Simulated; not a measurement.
System: C4H10N, net charge 0, doublet state. It need not be the lowest isomer of its formula. SMILES: CC(C)C[NH]
Geometry from a B3LYP-D3(BJ)/def2-TZVP optimisation:
```xyz
15

C     -0.4741     1.3989    -0.5280
C     -0.3860    -0.1168    -0.3637
C     -1.6986    -0.7032     0.1524
C      0.7724    -0.4973     0.5582
N      2.0499    -0.1033     0.0353
H      0.4730     1.8054    -0.8833
H     -0.7121     1.8767     0.4275
H     -1.2551     1.6720    -1.2400
H     -0.1676    -0.5559    -1.3430
H     -1.6484    -1.7916     0.2341
H     -2.5265    -0.4556    -0.5142
H     -1.9413    -0.3047     1.1417
H      0.7706    -1.5865     0.7367
H      0.6151    -0.0514     1.5568
H      2.7601    -0.3746     0.7229
```
Charge 0, spin multiplicity 2.

Wanted: atomisation energy (electronic, to ground-state atoms); the coupled-cluster value holds the core correlation from cc-pwCVTZ, in kJ/mol. Correlated levels leave the core frozen unless marked. UHF or UKS for open shells. No spin-orbit coupling. Non-relativistic. Basis-set limits of correlation are two-point, X^-3; Hartree-Fock from the larger set.

Level to compare with: CCSD(T)/CBS(cc-pVTZ,cc-pVQZ) plus the core term, 5706.7 kJ/mol. It is a level with limits of its own, and the differences hold the functionals' basis error too.

**Question.** Rank these functionals by how close they come to CCSD(T)/CBS(cc-pVTZ,cc-pVQZ), closest first: B97M-V/def2-TZVPD; HSE06/def2-TZVPD; B3LYP/def2-TZVPD; wB97M-V/def2-TZVPD.

**Answer.** wB97M-V/def2-TZVPD (range-separated hybrid meta-GGA with VV10, 5708.1 kJ/mol, difference 1.4), B97M-V/def2-TZVPD (meta-GGA with VV10, 5699.8 kJ/mol, difference -6.9), HSE06/def2-TZVPD (screened hybrid, 5723.1 kJ/mol, difference 16.4), B3LYP/def2-TZVPD (global hybrid, 5673.4 kJ/mol, difference -33.3)
